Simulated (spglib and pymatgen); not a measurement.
## KMnF3 in P4/mbm

Space group P4/mbm (No. 127); a = 5.908 Å, b = 5.908 Å, c = 8.376 Å, α = 90.00°, β = 90.00°, γ = 90.00°

```tsv
atom	site	symmetry	x	y	z
K	4f	2.mm	0.0000	0.5000	0.2481
Mn	2b	4/m..	0.5000	0.5000	0.5000
Mn	2a	4/m..	0.0000	0.0000	0.0000
F	4h	m.2m	0.2257	0.2743	0.5000
F	4g	m.2m	0.2501	0.2499	0.0000
F	4e	4..	0.0000	0.0000	0.2500
```

In the conventional cell, repeated periodically, the Mn atom at (0.5000, 0.5000, 0.5000) of the first cell is replaced by Sc; no atom relaxes.

Which space group has the crystal after this change?

Tetragonal, point group 4/m (order 8, from 16), Pearson symbol tP20. Geometry alone; nothing is said of energy. Sites in one of the equivalent settings:

Space group P4/m (No. 83); a = 5.908 Å, b = 5.908 Å, c = 8.376 Å, α = 90.00°, β = 90.00°, γ = 90.00°

```
atom  site  symmetry       x       y       z
----  ----  --------  ------  ------  ------
K       4i       2..  0.0000  0.5000  0.2481
Sc      1d     4/m..  0.5000  0.5000  0.5000
Mn      1b     4/m..  0.0000  0.0000  0.5000
Mn      1a     4/m..  0.0000  0.0000  0.0000
Mn      1c     4/m..  0.5000  0.5000  0.0000
F       4k       m..  0.2257  0.2743  0.5000
F       4j       m..  0.2501  0.2499  0.0000
F       2g       4..  0.0000  0.0000  0.2500
F       2h       4..  0.5000  0.5000  0.2500
```

Structure: Materials Project mp-560382, relaxed with DFT. (spglib and pymatgen; tolerance 0.01 Å.)
